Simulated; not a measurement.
Eight cases of bond dissociation energy of first-row species (electronic energies, kcal/mol), geometries: B3LYP-D3(BJ)/def2-TZVP. Functionals by the program in def2-TZVPD; columns hold the difference against the high level (AFQMC by cisd_afqmc): A = CCSD(T)/CBS(cc-pVQZ,cc-pV5Z) + [CCSDT(Q) - CCSD(T)]/cc-pVDZ + core + X2C; B = CCSD(T)/CBS(cc-pVQZ,cc-pV5Z) + [CCSDT(Q) - CCSD(T)]/cc-pVQZ + [FCI - CCSDT(Q)]/cc-pVDZ + core + X2C; C = CCSD(T)/CBS(cc-pVQZ,cc-pV5Z) + [CCSDT(Q) - CCSD(T)]/cc-pVTZ + [CCSDTQ - CCSDT(Q)]/cc-pVDZ + core + X2C; D = CCSD(T)/CBS(cc-pVQZ,cc-pV5Z) + [CCSDT(Q) - CCSD(T)]/cc-pVTZ + core + X2C; E = CCSD(T)/CBS(cc-pVTZ,cc-pVQZ) + [CCSDT(Q) - CCSD(T)]/cc-pVDZ + core + X2C. The cases were drawn at random from those of this class that have a high level and all functionals, leaving out states under which another spin lies or may lie. Left out are anions, K, Ca, elements past Kr, ionisation of Li, Na and Mg, pi-pi* triplets of linear molecules and other triplets made from a closed-shell parent. Runs that doubt their state, and full CI more than 15 mEh from coupled cluster, are set aside; a case stays where another high level and all functionals remain. AFQMC serves as high level only in triple zeta or larger, with a steady walk, a bar under 0.8 kcal/mol and agreement with other high levels or trials where they ran; where none ran, an unstable determinant or (outside 3d species) a high T1 diagnostic also bars it, so strongly correlated cases are thinned. No case was kept or dropped by the size of a functional's miss. Each difference is the functional minus the high level; affinities count positive where energy is released, gaps as the second state minus the first. Radicals and triplets start from unrestricted determinants; spin-orbit coupling is neglected. CBS(X,Y): correlation extrapolated as X^-3, Hartree-Fock from the larger set (Q,5: extrapolated as (X+1)exp(-9√X)). A bracket is a step between two methods taken in the basis named. Functionals run without relativity, which enters their misses. '+ core + X2C': CCSD(T) terms for core correlation (cc-pwCVTZ) and scalar relativity (cc-pVTZ-DK). Full CI freezes restricted core orbitals, also for open shells; the composite that ends in it estimates full CI at the basis-set limit. For partners of very few electrons the exact lower level stands in for a higher one. The UHF reference of BO ([B]=O, doublet) is spin-contaminated (<S^2> up to 0.05 over the pure value in the sets run).

```csv
case,level,value
"C2H4O (SMILES CC=O) → CHO (SMILES [CH]=O, doublet) + CH3 (SMILES [CH3], doublet)",A,90.6
"CH4O (methanol, SMILES CO) → CH3 (SMILES [CH3], doublet) + HO (SMILES [OH], doublet)",D,98.4
"B2O2 (oxo(oxoboranyl)borane, SMILES O=BB=O) → 2 BO (SMILES [B]=O, doublet)",D,116.1
"C3H8O (propan-2-ol, SMILES CC(C)O) → HO (SMILES [OH], doublet) + C3H7 (SMILES C[CH]C, doublet)",E,101.3
"CH2O (SMILES C=O) → CHO (SMILES [CH]=O, doublet) + H (doublet)",C,95.2
"H2O2 (hydrogen peroxide, SMILES OO) → 2 HO (SMILES [OH], doublet)",C,54.7
"BH3 (borane, SMILES B) → BH2 (SMILES [BH2], doublet) + H (doublet)",B,111.2
"BHF2 (difluoroborane, SMILES FBF) → BF2 (SMILES F[B]F, doublet) + H (doublet)",A,114.2
```

### Question
Predict the difference of PBE, B3LYP, PBE0 for each case and sum up.

### Answer

| case | PBE | B3LYP | PBE0 |
|---|---|---|---|
| C2H4O (SMILES CC=O) → CHO (SMILES [CH]=O, doublet) + CH3 (SMILES [CH3], doublet) | -1.1 | -5.4 | -1.2 |
| CH4O (methanol, SMILES CO) → CH3 (SMILES [CH3], doublet) + HO (SMILES [OH], doublet) | 1.7 | -5.0 | -2.7 |
| B2O2 (oxo(oxoboranyl)borane, SMILES O=BB=O) → 2 BO (SMILES [B]=O, doublet) | 0.7 | 0.5 | -0.4 |
| C3H8O (propan-2-ol, SMILES CC(C)O) → HO (SMILES [OH], doublet) + C3H7 (SMILES C[CH]C, doublet) | -2.9 | -8.9 | -6.2 |
| CH2O (SMILES C=O) → CHO (SMILES [CH]=O, doublet) + H (doublet) | -4.5 | -2.2 | -3.4 |
| H2O2 (hydrogen peroxide, SMILES OO) → 2 HO (SMILES [OH], doublet) | 7.4 | -4.3 | -3.1 |
| BH3 (borane, SMILES B) → BH2 (SMILES [BH2], doublet) + H (doublet) | -4.6 | -1.0 | -4.3 |
| BHF2 (difluoroborane, SMILES FBF) → BF2 (SMILES F[B]F, doublet) + H (doublet) | -6.5 | -2.0 | -5.3 |
PBE: mean -1.2, mean absolute 3.7, median absolute 3.7, largest +7.4; B3LYP: mean -3.5, mean absolute 3.7, median absolute 3.3, largest -8.9; PBE0: mean -3.3, mean absolute 3.3, median absolute 3.3, largest -6.2 kcal/mol. PBE lies above in 3 and below in 5 of the eight.
